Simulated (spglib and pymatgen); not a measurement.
Space group Fm-3m (No. 225); a = 7.7607 Å, b = 7.7607 Å, c = 7.7607 Å, α = 90.00°, β = 90.00°, γ = 90.00°

```csv
atom,site,symmetry,x,y,z
K,8c,-43m,0.2500,0.2500,0.2500
Li,4b,m-3m,0.5000,0.5000,0.5000
Al,4a,m-3m,0.0000,0.0000,0.0000
H,24e,4m.m,0.0000,0.0000,0.2279
```

Q: Which reflections appear in the electron diffraction pattern down [011]?

A: one of each Friedel pair, out to 0.73 1/Å (kinematic intensities, thin crystal, no double diffraction; above 0.5 % of the strongest):

| hkl | g (1/Å) | d (Å) | I (%) |
|---|---|---|---|
| 1 1 -1 | 0.223 | 4.481 | 7.5 |
| 1 -1 1 | 0.223 | 4.481 | 7.5 |
| 200 | 0.258 | 3.880 | 11 |
| 0 2 -2 | 0.364 | 2.744 | 100 |
| 3 1 -1 | 0.427 | 2.340 | 2.0 |
| 3 -1 1 | 0.427 | 2.340 | 2.0 |
| 2 2 -2 | 0.446 | 2.240 | 24 |
| 2 -2 2 | 0.446 | 2.240 | 24 |
| 400 | 0.515 | 1.940 | 79 |
| 1 3 -3 | 0.562 | 1.780 | 0.6 |
| 1 -3 3 | 0.562 | 1.780 | 0.6 |
| 4 2 -2 | 0.631 | 1.584 | 30 |
| 4 -2 2 | 0.631 | 1.584 | 30 |
| 5 1 -1 | 0.670 | 1.494 | 1.4 |
| 5 -1 1 | 0.670 | 1.494 | 1.4 |
| 0 4 -4 | 0.729 | 1.372 | 33 |

Structure: Materials Project mp-24411, relaxed with DFT. Worked out with spglib and pymatgen to 0.01 Å.
